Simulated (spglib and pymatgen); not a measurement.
Given:

```yaml
crystal:
  lattice:
    - [9.75469, 0.00000, 0.00000]
    - [-4.87734, 8.44781, 0.00000]
    - [0.00000, 0.00000, 7.13408]
  atoms:
    - { symbol: La, position: [0.74756, 0.00000, 0.25000] }
    - { symbol: La, position: [0.25244, 0.00000, 0.75000] }
    - { symbol: La, position: [0.74756, 0.74756, 0.75000] }
    - { symbol: La, position: [0.25244, 0.25244, 0.25000] }
    - { symbol: La, position: [0.00000, 0.74756, 0.25000] }
    - { symbol: La, position: [0.00000, 0.25244, 0.75000] }
    - { symbol: La, position: [0.33333, 0.66667, 0.50000] }
    - { symbol: La, position: [0.66667, 0.33333, 0.50000] }
    - { symbol: La, position: [0.66667, 0.33333, 0.00000] }
    - { symbol: La, position: [0.33333, 0.66667, 0.00000] }
    - { symbol: Cu, position: [0.00000, 0.00000, 0.50000] }
    - { symbol: Cu, position: [0.00000, 0.00000, 0.00000] }
    - { symbol: Pb, position: [0.39434, 0.00000, 0.25000] }
    - { symbol: Pb, position: [0.60566, 0.00000, 0.75000] }
    - { symbol: Pb, position: [0.39434, 0.39434, 0.75000] }
    - { symbol: Pb, position: [0.60566, 0.60566, 0.25000] }
    - { symbol: Pb, position: [0.00000, 0.39434, 0.25000] }
    - { symbol: Pb, position: [0.00000, 0.60566, 0.75000] }
```

**Question.** Determine the space group and list the independent atoms.

**Answer.** Hexagonal, point group 6/mmm, Pearson symbol hP18; the primitive cell holds 18 atoms. Sites, in one of the equivalent choices of origin:

Space group P6₃/mcm (No. 193); a = b = 9.755 Å, c = 7.134 Å, α = β = 90.00°, γ = 120.00°

```tsv
atom	site	symmetry	x	y	z
La	6g	m2m	0.2524	0.2524	0.2500
La	4d	3.2	0.3333	0.6667	0.0000
Cu	2b	-3.m	0.0000	0.0000	0.0000
Pb	6g	m2m	0.6057	0.6057	0.2500
```

The structure is the DFT-relaxed one (GGA, GGA+U or r2SCAN) of Materials Project entry mp-1188578. By spglib and pymatgen, symprec 0.01 Å.
